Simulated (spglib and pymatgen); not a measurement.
Pr₂Fe₂S₂O₃ in I4/mmm

```cif
data_Fe4O6Pr4S4
_chemical_formula_sum 'Pr4 Fe4 S4 O6'
_space_group_name_H-M_alt 'I4/mmm'
_space_group_IT_number 139
_space_group_name_Hall '-I 4 2'
_cell_length_a 4.07540
_cell_length_b 4.07540
_cell_length_c 18.03384
_cell_angle_alpha 90.000
_cell_angle_beta 90.000
_cell_angle_gamma 90.000
loop_
_atom_site_label
_atom_site_type_symbol
_atom_site_symmetry_multiplicity
_atom_site_Wyckoff_symbol
_atom_site_fract_x
_atom_site_fract_y
_atom_site_fract_z
_atom_site_occupancy
Pr1 Pr 4 e 0.00000 0.00000 0.31655 1
Fe1 Fe 4 c 0.00000 0.50000 0.00000 1
S1 S 4 e 0.00000 0.00000 0.09560 1
O1 O 4 d 0.00000 0.50000 0.25000 1
O2 O 2 b 0.00000 0.00000 0.50000 1
```

Question: Do the factor-group analysis of the Γ-point phonons.

Answer: Point group 4/mmm, 9 atoms in the primitive cell, 27 modes. Γ = 2A1g + B1g + 3Eg + 5A2u + B2u + 6Eu. Acoustic: A2u + Eu. IR active: 4A2u + 5Eu. Raman active: 2A1g + B1g + 3Eg. Silent: B2u. (Labels as in phonopy's character tables, standard setting.)

Question: State what symmetry allows for the dielectric, piezoelectric and elastic tensors.

Answer: 
| Quantity | Value |
|---|---|
| Point group | 4/mmm |
| Centre of inversion | yes |
| Chiral (Sohncke) group | no |
| Spontaneous polarisation | forbidden |
| Dielectric tensor | 2 independent; non-zero ε11, ε22, ε33 |
| Piezoelectric tensor | all zero |
| Elastic tensor | 6 independent; non-zero C11, C12, C13, C22, C23, C33, C44, C55, C66 |

(Cartesian frame: a along x, b in the xy plane; Voigt indices.)

The structure is the DFT-relaxed one (GGA, GGA+U or r2SCAN) of Materials Project entry mp-1079573. (spglib and pymatgen; tolerance 0.01 Å.)
